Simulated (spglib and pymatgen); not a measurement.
BaYbCdSb$_{2}$ in Cmc2₁

```cif
data_Ba4Cd4Sb8Yb4
_chemical_formula_sum 'Ba4 Yb4 Cd4 Sb8'
_space_group_name_H-M_alt 'Cmc21'
_space_group_IT_number 36
_space_group_name_Hall 'C 2c -2'
_cell_length_a 4.77739
_cell_length_b 18.88362
_cell_length_c 7.46460
_cell_angle_alpha 90.000
_cell_angle_beta 90.000
_cell_angle_gamma 90.000
loop_
_atom_site_label
_atom_site_type_symbol
_atom_site_symmetry_multiplicity
_atom_site_Wyckoff_symbol
_atom_site_fract_x
_atom_site_fract_y
_atom_site_fract_z
_atom_site_occupancy
Ba1 Ba 4 a 0.00000 0.69756 0.02468 1
Yb1 Yb 4 a 0.00000 0.48023 0.22350 1
Cd1 Cd 4 a 0.00000 0.09322 0.39364 1
Sb1 Sb 4 a 0.00000 0.05898 0.00330 1
Sb2 Sb 4 a 0.00000 0.33396 0.01075 1
```

Problem. Decompose the zone-centre vibrations into irreducible representations and say which are IR or Raman active.

Solution. Point group mm2, 10 atoms in the primitive cell, 30 modes. Γ = 10A1 + 5A2 + 5B1 + 10B2. Acoustic: A1 + B1 + B2. IR active: 9A1 + 4B1 + 9B2. Raman active: 9A1 + 5A2 + 4B1 + 9B2. Silent: none. (Labels as in phonopy's character tables, standard setting.)

The structure is the DFT-relaxed one (GGA, GGA+U or r2SCAN) of Materials Project entry mp-865143. Analysis: spglib and pymatgen, 0.01 Å.
